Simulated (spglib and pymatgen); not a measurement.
The cell below is in an arbitrary setting: basis, origin, orientation and order of atoms are not standard.

```xyz
8
Lattice="0.0000 0.0000 10.6241 5.7593 0.0000 -10.6241 2.8796 2.8796 -15.9361" Properties=species:S:1:pos:R:3 pbc="T T T"
Ge     2.4605     0.4546     4.1310
Ge     5.3402     0.4546    -9.1491
Mg     2.4605     0.4546    -1.1811
Mg     5.3402     0.4546    -3.8371
P      3.7250     1.8945    -5.1651
P      6.7800     2.0698   -13.1332
P      4.0757     1.8945   -10.4771
P      6.7800     1.7191   -18.4452
```

Q: Determine the space group and list the independent atoms.

A: Tetragonal, point group -42m, Pearson symbol tI16, chalcopyrite structure; the primitive cell holds 8 atoms. Sites, in one of the equivalent choices of origin:

Space group I-42d (No. 122); a = 5.7593 Å, b = 5.7593 Å, c = 10.6241 Å, α = 90.00°, β = 90.00°, γ = 90.00°

```csv
atom,site,symmetry,x,y,z
Mg,4b,-4..,0.0000,0.0000,0.5000
Ge,4a,-4..,0.0000,0.0000,0.0000
P,8d,.2.,0.2196,0.2500,0.1250
```

Coordinates from mp-34903 of the Materials Project (computed, not measured). By spglib and pymatgen, symprec 0.01 Å.
